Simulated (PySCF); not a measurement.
Gas-phase reaction: (CH3)2SiH2 + 2 C2H4 ⇌ SiH2 + 2 C3H7 (i-propyl)

Energies from PySCF (xtb for GFN2), thermal terms from the rigid-rotor harmonic-oscillator model, ideal gas at 1 bar. † marks an energy on the PBE0/def2-TZVP geometry and frequencies; other levels use their own. MP2 freezes the core. 6-31G* has spherical d functions here. Open shells (unrestricted): C3H7 (i-propyl) (multiplicity 2); the rest are closed-shell singlets. GFN2 has no spin-polarisation term. B3LYP is the form with VWN-RPA correlation. MP2 isn't extrapolated to the basis-set limit; its ΔH°(298 K) is 400.6 kJ in def2-SVP and 443.9 kJ in def2-TZVPP. The harmonic model lacks anharmonicity and excited electronic states, which grow with temperature; levels with a mode under 35 cm⁻¹ are left out. Internal rotation in (CH3)2SiH2, C3H7 (i-propyl) is treated as a harmonic vibration of one conformer, which makes the entropy rough.

```csv
level,"ΔE electronic, kJ","ΔH°(298 K), kJ","ΔS°(298 K), J/K","ΔG°(1000 K), kJ"
B3LYP/6-31G*,376,368,57,310
GFN2-xTB,348,341,68,273
M06-2X/def2-TZVP†,421,413,60,351
MP2/def2-TZVPP†,452,444,60,382
PBE/def2-TZVP†,403,395,60,333
PBE0/def2-QZVP†,394,386,60,324
PBE0/def2-TZVP,392,384,60,322
```
ΔH° is lowest at GFN2-xTB and highest at MP2/def2-TZVPP†. No reference value is set beside these.
